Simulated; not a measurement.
All values below come from frozen-core CCSD(T)/cc-pVTZ // PBE0-D4/def2-TZVP run with an electronic-structure code.

Input for the program:
```yaml
crystal:
  periodic: [false, false, false]
  atoms:
    - { symbol: O, position_ang: [-1.931948, 0.139346, -0.818948] }
    - { symbol: C, position_ang: [-1.42807, -0.192505, 0.221453] }
    - { symbol: N, position_ang: [-0.067904, -0.414999, 0.43248] }
    - { symbol: C, position_ang: [0.738286, 0.309239, -0.226225] }
    - { symbol: O, position_ang: [2.045525, 0.13526, -0.17864] }
    - { symbol: H, position_ang: [-2.027546, -0.395984, 1.124257] }
    - { symbol: H, position_ang: [0.450333, 1.141773, -0.868823] }
    - { symbol: H, position_ang: [2.219377, -0.628048, 0.392767] }
basis:
  gaussian: { orbitals: cc-pVTZ }
correlation:
  method: ccsd_t
```

Output:

```
Functional definition: HF
1143 factors; integrals over basis functions are off by at most 7.7e-4 eV
mean field evaluation 1: about -7662.4369 eV, gradient 4.5e1 eV
mean field evaluation 2: about -7662.7389 eV, gradient 4.6e1 eV
mean field evaluation 4: about -7666.8384 eV, gradient 4.7e0 eV
mean field evaluation 8: about -7666.9240 eV, gradient 6.2e-1 eV
mean field evaluation 16: about -7666.9272 eV, gradient 3.4e-6 eV
mean field -7666.92716218 eV, -281.7543763802 hartree, gradient 3.4e-6 eV, S^2 0.000000; 0 other end points of the search recorded, 0 dependent functions left out
5 core orbitals not correlated
reference -7666.92716218 eV, -281.7543763802 hartree; 14, 14 occupied and 173, 173 virtual orbitals, 1143 factors
second order -26.50605730 eV of doubles, -0.00000000 eV of singles
cycle   1  -25.91818719 eV  change    5.9e-1 eV  update   1.3e-1
cycle   2  -26.62469998 eV  change   -7.1e-1 eV  update   4.0e-2
cycle   3  -26.80160970 eV  change   -1.8e-1 eV  update   2.2e-2
cycle   4  -26.77580244 eV  change    2.6e-2 eV  update   6.2e-3
cycle   5  -26.77105294 eV  change    4.7e-3 eV  update   3.0e-3
cycle   6  -26.77338243 eV  change   -2.3e-3 eV  update   1.1e-3
cycle   7  -26.77292198 eV  change    4.6e-4 eV  update   4.6e-4
cycle   8  -26.77263722 eV  change    2.8e-4 eV  update   2.2e-4
cycle   9  -26.77281455 eV  change   -1.8e-4 eV  update   1.1e-4
cycle  10  -26.77284115 eV  change   -2.7e-5 eV  update   5.3e-5
cycle  11  -26.77281165 eV  change    3.0e-5 eV  update   2.7e-5
perturbative correction -1.21461904 eV, -0.0446364263 hartree
Total energy: -7694.91459286 eV, -282.7828954873 hartree
```

Cost: very roughly 3 core-minutes.
